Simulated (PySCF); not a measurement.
Gas-phase reaction: 2 Sb(CH3)3 = 2 Sb + 5 H2 + 2 C3H4 (propyne)

Method: PySCF energies plus ideal-gas RRHO corrections (1 bar). † marks an energy on the PBE0/def2-TZVP geometry and frequencies. MP2 freezes the core. Open shells (unrestricted): Sb (multiplicity 4); the rest are closed-shell singlets. B3LYP is the form with VWN-RPA correlation. Sb: scalar-relativistic def2 core potential, no spin-orbit coupling. MP2 isn't extrapolated to the basis-set limit.

| level | ΔH°(298 K), kJ |
|---|---|
| B3LYP/def2-TZVP† | 812 |
| BLYP/def2-TZVP† | … |
| MP2/def2-SVP† | 715 |
| MP2/def2-TZVPP† | … |
| PBE/def2-TZVP† | … |
| PBE0/def2-SVP† | 907 |

Task: Complete the blanks.

Result: 
- BLYP/def2-TZVP†, ΔH°(298 K), kJ: 766
- MP2/def2-TZVPP†, ΔH°(298 K), kJ: 832
- PBE/def2-TZVP†, ΔH°(298 K), kJ: 891
